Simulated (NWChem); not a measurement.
```tsv
	SMILES	formula	geometry optimised at
A	CC#CB(O)F	C3H4BFO	B3LYP/6-31G* (spherical d)
B	C1C(=O)CB1F	C3H4BFO	B3LYP/6-31G* (spherical d)
C	FC[SiH](O)O	CH5FO2Si	PBE0/def2-SVP
D	C=C1OCB1F	C3H4BFO	B3LYP/6-31G* (spherical d)
```

Rank by dipole moment, lowest first, as NWChem gives it at PBE/def2-TZVP. Flexible species stand in one conformer each, which need not be the lowest.

D (0.57 D), A (1.04 D), C (1.64 D), B (1.89 D)
